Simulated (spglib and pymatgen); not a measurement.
**BaSr3Ag4 structure problem**

Consider the following.

```
CELL_PARAMETERS angstrom
      6.45130     0.00000     0.00000
      0.00000     4.91997     0.00000
     -0.13735     0.00000     8.36961
ATOMIC_POSITIONS crystal
  Ba 0.87060 0.00000 0.32080
  Sr 0.63130 0.00000 0.82010
  Sr 0.13380 0.50000 0.68400
  Sr 0.36780 0.50000 0.17800
  Ag 0.37660 0.00000 0.46840
  Ag 0.12500 0.00000 0.96050
  Ag 0.61630 0.50000 0.54060
  Ag 0.87850 0.50000 0.02760
```

Question: Reduce this cell to its standard setting and name the space group.

Answer: Monoclinic, point group m, Pearson symbol mP8; the primitive cell holds 8 atoms. Sites, in one of the equivalent choices of origin:

Space group Pm (No. 6); a = 6.4513 Å, b = 4.9200 Å, c = 8.3707 Å, α = 90.00°, β = 90.94°, γ = 90.00°

| atom | site | symmetry | x | y | z |
|---|---|---|---|---|---|
| Ba | 1a | m | 0.8706 | 0.0000 | 0.3208 |
| Sr | 1a | m | 0.6313 | 0.0000 | 0.8201 |
| Sr | 1b | m | 0.1338 | 0.5000 | 0.6840 |
| Sr | 1b | m | 0.3678 | 0.5000 | 0.1780 |
| Ag | 1a | m | 0.3766 | 0.0000 | 0.4684 |
| Ag | 1a | m | 0.1250 | 0.0000 | 0.9605 |
| Ag | 1b | m | 0.6163 | 0.5000 | 0.5406 |
| Ag | 1b | m | 0.8785 | 0.5000 | 0.0276 |

The structure is the DFT-relaxed one (GGA, GGA+U or r2SCAN) of Materials Project entry mp-1227658. (spglib and pymatgen; tolerance 0.01 Å.)
